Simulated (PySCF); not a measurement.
Gas-phase reaction: ZrOCl₂ + 2 OH + 2 Cl → ZrCl₄.H₂O + 2 O

Method: PySCF energies (xtb for GFN2) plus ideal-gas RRHO corrections (1 bar). † marks an energy on the PBE0/def2-TZVP geometry and frequencies; other levels use their own. CCSD(T) freezes the core. Open shells (unrestricted): OH (multiplicity 2), Cl (multiplicity 2), O (multiplicity 3); the rest are closed-shell singlets. GFN2 has no spin-polarisation term. Spin-orbit splitting is ignored; it lowers the true energy and changes the entropy of OH, Cl, O. B3LYP is the form with VWN-RPA correlation. Zr: scalar-relativistic def2 core potential, no spin-orbit coupling. Adducts (ZrCl₄.H₂O) have no counterpoise correction, and HF, PBE, BLYP, B3LYP and PBE0 lack dispersion. ZrOCl₂, ZrCl₄.H₂O: computed as isolated molecules; such fragments, hydroxides, amides, oligomers or adducts are transient or little studied in the gas. CCSD(T) isn't extrapolated to the basis-set limit. Warning, large T1 diagnostic: ZrOCl₂ (CCSD(T)/def2-SVP†).

```csv
level,"ΔH°(298 K), kJ"
B3LYP/def2-TZVP†,-335
BLYP/def2-TZVP†,-289
CCSD(T)/def2-SVP†,(withheld)
GFN2-xTB,(withheld)
HF/def2-TZVP†,-471
M06-2X/def2-TZVP†,-408
PBE/def2-SVP,(withheld)
PBE/def2-TZVP†,(withheld)
PBE0/def2-QZVP†,-368
PBE0/def2-SVP†,-416
```

Fill in the missing entries.


- CCSD(T)/def2-SVP†, ΔH°(298 K), kJ: -412
- GFN2-xTB, ΔH°(298 K), kJ: -136
- PBE/def2-SVP, ΔH°(298 K), kJ: -378
- PBE/def2-TZVP†, ΔH°(298 K), kJ: -331
